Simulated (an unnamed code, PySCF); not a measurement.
Breaking a bond: CH, doublet.

Levels of theory: UCCSDT(Q) = CCSDT(Q) on UHF/aug-cc-pVDZ, frozen core run with the unnamed code; MRCISD+Q = unnamed code with FIC MRCISD+Q on CASSCF(5,5)/aug-cc-pVDZ, frozen core; UKS-LDA (SVWN5)/6-31G* = unrestricted LDA (SVWN5)/6-31G*, spherical d (PySCF).

Total energies in hartree (comparable only within one method and basis):

```json
[
 {"R / Å": "0.89", "UCCSDT(Q)": "-38.33454", "MRCISD+Q": "-38.33470", "UKS-LDA (SVWN5)/6-31G*": "-38.01631"},
 {"R / Å": "0.95", "UCCSDT(Q)": "-38.36104", "MRCISD+Q": "-38.36118", "UKS-LDA (SVWN5)/6-31G*": "-38.04248"},
 {"R / Å": "1.01", "UCCSDT(Q)": "-38.37692", "MRCISD+Q": "-38.37704", "UKS-LDA (SVWN5)/6-31G*": "-38.05845"},
 {"R / Å": "1.04", "UCCSDT(Q)": "-38.38184", "MRCISD+Q": "-38.38195", "UKS-LDA (SVWN5)/6-31G*": "-38.06352"},
 {"R / Å": "1.09", "UCCSDT(Q)": "-38.38660", "MRCISD+Q": "-38.38669", "UKS-LDA (SVWN5)/6-31G*": "-38.06866"},
 {"R / Å": "1.13", "UCCSDT(Q)": "-38.38795", "MRCISD+Q": "-38.38802", "UKS-LDA (SVWN5)/6-31G*": "-38.07039"},
 {"R / Å": "1.16", "UCCSDT(Q)": "-38.38782", "MRCISD+Q": "-38.38788", "UKS-LDA (SVWN5)/6-31G*": "-38.07059"},
 {"R / Å": "1.21", "UCCSDT(Q)": "-38.38591", "MRCISD+Q": "-38.38595", "UKS-LDA (SVWN5)/6-31G*": "-38.06925"},
 {"R / Å": "1.24", "UCCSDT(Q)": "-38.38396", "MRCISD+Q": "-38.38399", "UKS-LDA (SVWN5)/6-31G*": "-38.06764"},
 {"R / Å": "1.29", "UCCSDT(Q)": "-38.37970", "MRCISD+Q": "-38.37971", "UKS-LDA (SVWN5)/6-31G*": "-38.06394"},
 {"R / Å": "1.38", "UCCSDT(Q)": "-38.36991", "MRCISD+Q": "-38.36991", "UKS-LDA (SVWN5)/6-31G*": "-38.05502"},
 {"R / Å": "1.53", "UCCSDT(Q)": "-38.35098", "MRCISD+Q": "-38.35099", "UKS-LDA (SVWN5)/6-31G*": "-38.03686"},
 {"R / Å": "1.69", "UCCSDT(Q)": "-38.33094", "MRCISD+Q": "-38.33101", "UKS-LDA (SVWN5)/6-31G*": "-38.01632"},
 {"R / Å": "1.89", "UCCSDT(Q)": "-38.30936", "MRCISD+Q": "-38.30954", "UKS-LDA (SVWN5)/6-31G*": "-37.99186"},
 {"R / Å": "2.03", "UCCSDT(Q)": "-38.29734", "MRCISD+Q": "-38.29760", "UKS-LDA (SVWN5)/6-31G*": "-37.97658"},
 {"R / Å": "2.24", "UCCSDT(Q)": "-38.28409", "MRCISD+Q": "-38.28453", "UKS-LDA (SVWN5)/6-31G*": "-37.95830"},
 {"R / Å": "2.51", "UCCSDT(Q)": "-38.27403", "MRCISD+Q": "-38.27473", "UKS-LDA (SVWN5)/6-31G*": "-37.94364"},
 {"R / Å": "2.79", "UCCSDT(Q)": "-38.26894", "MRCISD+Q": "-38.26989", "UKS-LDA (SVWN5)/6-31G*": "-37.93540"},
 {"R / Å": "3.06", "UCCSDT(Q)": "-38.26665", "MRCISD+Q": "-38.26775", "UKS-LDA (SVWN5)/6-31G*": "-37.93109"},
 {"R / Å": "3.36", "UCCSDT(Q)": "-38.26549", "MRCISD+Q": "-38.26667", "UKS-LDA (SVWN5)/6-31G*": "-37.92857"},
 {"R / Å": "3.96", "UCCSDT(Q)": "-38.26482", "MRCISD+Q": "-38.26596", "UKS-LDA (SVWN5)/6-31G*": "-37.92669"},
 {"R / Å": "4.57", "UCCSDT(Q)": "-38.26470", "MRCISD+Q": "-38.26579", "UKS-LDA (SVWN5)/6-31G*": "-37.92629"}
]
```

The unrestricted determinant behind UCCSDT(Q) is spin-contaminated at 0.89 to 4.57 Å (<S²> up to 1.8, against 0.75 for a pure doublet). The unrestricted determinant behind UKS-LDA (SVWN5)/6-31G* is spin-contaminated at 2.24 to 4.57 Å (<S²> up to 1.8, against 0.75 for a pure doublet).
